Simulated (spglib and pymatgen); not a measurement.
```
CELL_PARAMETERS angstrom
      3.93839     2.27383     6.27867
     -3.93839     2.27383     6.27867
      0.00000    -4.54766     6.27867
ATOMIC_POSITIONS crystal
  In 0.50000 0.50000 0.50000
  In 0.50000 0.00000 0.50000
  In 0.50000 0.50000 0.00000
  In 0.00000 0.50000 0.50000
  Ag 0.08571 0.08571 0.08571
  Ag 0.91429 0.91429 0.91429
  S  0.74137 0.28924 0.74137
  S  0.25863 0.71076 0.25863
  S  0.74137 0.74137 0.28924
  S  0.25863 0.25863 0.71076
  S  0.28924 0.74137 0.74137
  S  0.71076 0.25863 0.25863
  Cl 0.75346 0.75346 0.75346
  Cl 0.24654 0.24654 0.24654
```

Problem. Give the reciprocal lattice vectors (with 2π) and the volume of the Brillouin zone.

Solution. rows in 1/Å:
```
 0.7977   0.4605   0.3336
-0.7977   0.4605   0.3336
 0.0000  -0.9211   0.3336
```

Zone volume 0.7353 Å⁻³.

Problem. Reduce the Γ-centred 4×4×4 Monkhorst–Pack mesh by symmetry and time reversal: how many points are left?

Solution. 13 of 64.

Structure: Materials Project mp-1224076, relaxed with DFT. By spglib and pymatgen, symprec 0.01 Å.
